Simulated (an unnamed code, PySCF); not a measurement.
Noncovalent pair: CHN (SMILES C#N) (first 3 atoms) with AsH3 (SMILES [AsH3]); geometry from B3LYP-D3(BJ)/def2-TZVP, rigid monomers moved along the line of their centres of mass till N2···As4 is 3.06 Å.
(charge 0, multiplicity 1):
```xyz
7

C      0.6796     0.2139    -0.3960
N      1.2349     0.0147     0.5863
H      0.1602     0.3996    -1.3091
As    -0.0141    -0.0622     3.3825
H      1.2088     0.8401     3.4707
H      0.8414    -1.3141     3.2477
H     -0.0938    -0.2059     4.9022
```

Monomers are frozen at their geometry in the pair; levels with a basis set take the counterpoise correction.

Cores are frozen in the correlated methods. Filled d and f shells under p-block atoms count as core. CBS(a, b) extrapolates the correlation energy as X⁻³ and adds the Hartree–Fock energy of set b.

Run with the unnamed code (Gaussian basis) for Hartree–Fock, density functionals and correlated methods; PySCF for the dispersion terms.

PBE/def2-TZVPPD gives 0.13 kcal/mol for the interaction energy.

Task: How do the other levels lie against it? Give each less PBE: PBE-D3(BJ)/def2-TZVPPD, r2SCAN/def2-TZVPPD, PBE0/def2-TZVPPD, wB97M-V/def2-TZVPPD, MP2/CBS(aug-cc-pVDZ, aug-cc-pVTZ), MP2/CBS(aug-cc-pVDZ, aug-cc-pVTZ) + ΔCCSD(T)/aug-cc-pVDZ.

Result: PBE-D3(BJ)/def2-TZVPPD -0.97; r2SCAN/def2-TZVPPD -0.36; PBE0/def2-TZVPPD -0.01; wB97M-V/def2-TZVPPD -0.84; MP2/CBS(aug-cc-pVDZ, aug-cc-pVTZ) -1.27; MP2/CBS(aug-cc-pVDZ, aug-cc-pVTZ) + ΔCCSD(T)/aug-cc-pVDZ -0.82 kcal/mol. 0 of 6 lie above PBE; the widest gap is to MP2/CBS(aug-cc-pVDZ, aug-cc-pVTZ).

The unnamed code is a first-principles code.
